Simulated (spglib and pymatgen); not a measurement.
# Rb₂TlBiF₆: a form to analyse

Rb2TlBiF6: cubic, a = 9.8635 Å, b = 9.8635 Å, c = 9.8635 Å, α = 90.00°, β = 90.00°, γ = 90.00°.

Question: Compute d for (1 2 -2) and (2 -1 -1) and their interplanar angle.

Answer: d(1 2 -2) = 3.288 Å, d(2 -1 -1) = 4.027 Å, angle between normals 74.2°; both lie in the zone [-4 -3 -5].

Question: Compute d for (123) and (131) and their interplanar angle.

Answer: d(123) = 2.636 Å, d(131) = 2.974 Å, angle between normals 36.3°; both lie in the zone [-7 2 1].

Question: Compute d for (2 -2 1) and (3 3 -2) and their interplanar angle.

Answer: d(2 -2 1) = 3.288 Å, d(3 3 -2) = 2.103 Å, angle between normals 98.2°; both lie in the zone [1 7 12].

Coordinates from mp-1113927 of the Materials Project (computed, not measured). Analysis: spglib and pymatgen, 0.01 Å.
